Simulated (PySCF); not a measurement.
Gas-phase reaction: 2 CH₃I → I₂ + C₂H₆

Method: PySCF energies plus ideal-gas RRHO corrections (1 bar). † marks an energy on the PBE0/def2-TZVP geometry and frequencies; other levels use their own. MP2 freezes the core. All species are closed-shell singlets. I: scalar-relativistic def2 core potential, no spin-orbit coupling. MP2 isn't extrapolated to the basis-set limit; its ΔH°(298 K) is -54.2 kJ in def2-SVP and -30.0 kJ in def2-TZVPP. The harmonic model lacks anharmonicity and excited electronic states, which grow with temperature; levels with a mode under 35 cm⁻¹ are left out. Internal rotation in C₂H₆ is treated as a harmonic vibration of one conformer, which makes the entropy rough.

| level | ΔE electronic, kJ | ΔH°(298 K), kJ | ΔS°(298 K), J/K | ΔG°(800 K), kJ |
|---|---|---|---|---|
| HF/def2-TZVP† | -57 | -52 | -19 | -36 |
| M06-2X/def2-TZVP† | -55 | -49 | -19 | -34 |
| MP2/def2-SVP† | -59 | -54 | -19 | -39 |
| PBE/def2-SVP | -61 | -55 | -20 | -39 |
| PBE/def2-TZVP† | -55 | -50 | -19 | -34 |
| r2SCAN/def2-TZVP† | -53 | -47 | -19 | -32 |
| ωB97X-V/def2-TZVP† | -52 | -47 | -19 | -32 |
ΔH° is lowest at PBE/def2-SVP and highest at ωB97X-V/def2-TZVP†. No reference value is set beside these.
